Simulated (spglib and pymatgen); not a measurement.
## Co₂(SnSe)₃ in R-3

```cif
data_Co24Se36Sn36
_chemical_formula_sum 'Co24 Sn36 Se36'
_space_group_name_H-M_alt 'R-3 :H'
_space_group_IT_number 148
_space_group_name_Hall '-R 3'
_cell_length_a 12.35253
_cell_length_b 12.35253
_cell_length_c 15.08327
_cell_angle_alpha 90.000
_cell_angle_beta 90.000
_cell_angle_gamma 120.000
loop_
_atom_site_label
_atom_site_type_symbol
_atom_site_symmetry_multiplicity
_atom_site_Wyckoff_symbol
_atom_site_fract_x
_atom_site_fract_y
_atom_site_fract_z
_atom_site_occupancy
Co1 Co 18 f 0.17002 0.33378 0.07494 1
Co2 Co 6 c 0.00000 0.00000 0.25730 1
Sn1 Sn 18 f 0.16666 0.00454 0.16068 1
Sn2 Sn 18 f 0.06261 0.45303 0.10946 1
Se1 Se 18 f 0.27804 0.21701 0.06231 1
Se2 Se 18 f 0.16297 0.17456 0.33397 1
```

Problem. Can this crystal be polar, piezoelectric or chiral, and how many independent tensor components has it?

Solution. 
- Point group: -3
- Centre of inversion: yes
- Chiral (Sohncke) group: no
- Spontaneous polarisation: forbidden
- Dielectric tensor: 2 independent; non-zero ε11, ε22, ε33
- Piezoelectric tensor: all zero
- Elastic tensor: 7 independent; non-zero C11, C12, C13, C14, C15, C22, C23, C24, C25, C33, C44, C46, C55, C56, C66

(Cartesian frame: a along x, b in the xy plane; Voigt indices.)

Structure: Materials Project mp-570152, relaxed with DFT. By spglib and pymatgen, symprec 0.01 Å.
